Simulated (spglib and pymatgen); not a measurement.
**LaBiS₂O: one structure**

This cell was written in a non-standard basis with a shifted origin.

```xyz
10
Lattice="4.0555 4.0555 14.1733 0.0000 4.0555 14.1733 4.0555 0.0000 14.1733" Properties=species:S:1:pos:R:3 pbc="T T T"
Bi     2.4238     3.8800    19.6766
Bi     4.4516     1.8523    15.9286
La     6.4793     3.8800    26.1328
La     4.4516     5.9078    23.6457
O      4.4516     3.8800    24.8893
O      2.4238     1.8523    10.7160
S      6.4793     7.9355    36.3668
S      2.4238     3.8800    16.2438
S      4.4516     1.8523    19.3614
S      4.4516     5.9078    27.5850
```

Question: Determine the space group and list the independent atoms.

Answer: Tetragonal, point group 4/mmm, Pearson symbol tP10; the primitive cell holds 10 atoms. Sites, in one of the equivalent choices of origin:

Space group P4/nmm, origin choice 1 (No. 129); a = b = 4.056 Å, c = 14.173 Å, α = β = γ = 90.00°

```tsv
atom	site	symmetry	x	y	z
La	2c	4mm	0.0000	0.5000	0.4123
Bi	2c	4mm	0.5000	0.0000	0.1322
S	2c	4mm	0.0000	0.5000	0.1100
S	2c	4mm	0.5000	0.0000	0.3098
O	2b	-4m2	0.5000	0.5000	0.5000
```

The structure is the DFT-relaxed one (GGA, GGA+U or r2SCAN) of Materials Project entry mp-1078397. Worked out with spglib and pymatgen to 0.01 Å.
